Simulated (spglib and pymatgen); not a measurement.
Tb₄C₂Br₃: one structure

Data:

```xyz
36
Lattice="10.7917 0.0000 0.0000 0.0000 3.6982 0.0000 0.0000 0.0000 20.4095" Properties=species:S:1:pos:R:3 pbc="T T T"
Tb     3.9616     0.9246     1.6205
Tb     6.8300     2.7737    18.7890
Tb     1.4342     2.7737    11.8253
Tb     9.3575     0.9246     8.5842
Tb     3.9854     0.9246     4.9901
Tb     6.8063     2.7737    15.4194
Tb     1.4105     2.7737    15.1949
Tb     9.3812     0.9246     5.2146
Tb     3.9487     0.9246    13.6478
Tb     6.8430     2.7737     6.7617
Tb     1.4472     2.7737     3.4431
Tb     9.3445     0.9246    16.9664
Tb     4.2821     0.9246    16.9297
Tb     6.5095     2.7737     3.4798
Tb     1.1137     2.7737     6.7249
Tb     9.6780     0.9246    13.6846
C      1.2680     0.9246     5.1207
C      9.5236     2.7737    15.2888
C      4.1278     2.7737    15.3255
C      6.6639     0.9246     5.0840
C      1.4062     0.9246    13.3825
C      9.3855     2.7737     7.0270
C      3.9897     2.7737     3.1778
C      6.8020     0.9246    17.2317
Br     1.2335     0.9246     1.1164
Br     9.5582     2.7737    19.2931
Br     4.1623     2.7737    11.3211
Br     6.6293     0.9246     9.0884
Br     1.3900     0.9246     9.2598
Br     9.4017     2.7737    11.1497
Br     4.0059     2.7737    19.4645
Br     6.7858     0.9246     0.9450
Br     1.4353     0.9246    17.5093
Br     9.3564     2.7737     2.9002
Br     3.9605     2.7737     7.3046
Br     6.8311     0.9246    13.1049
```

### Question
Reduce this cell to its standard setting and name the space group.

### Answer
Orthorhombic, point group mmm, Pearson symbol oP36; the primitive cell holds 36 atoms. Sites, in one of the equivalent choices of origin:

Space group Pnma (No. 62); a = 10.7917 Å, b = 3.6982 Å, c = 20.4095 Å, α = 90.00°, β = 90.00°, γ = 90.00°

```csv
atom,site,symmetry,x,y,z
Tb,4c,.m.,0.3671,0.2500,0.0794
Tb,4c,.m.,0.3693,0.2500,0.2445
Tb,4c,.m.,0.1341,0.7500,0.1687
Tb,4c,.m.,0.1032,0.7500,0.3295
C,4c,.m.,0.1175,0.2500,0.2509
C,4c,.m.,0.1303,0.2500,0.6557
Br,4c,.m.,0.1143,0.2500,0.0547
Br,4c,.m.,0.1288,0.2500,0.4537
Br,4c,.m.,0.1330,0.2500,0.8579
```

The structure is the DFT-relaxed one (GGA, GGA+U or r2SCAN) of Materials Project entry mp-1208505. Analysis: spglib and pymatgen, 0.01 Å.
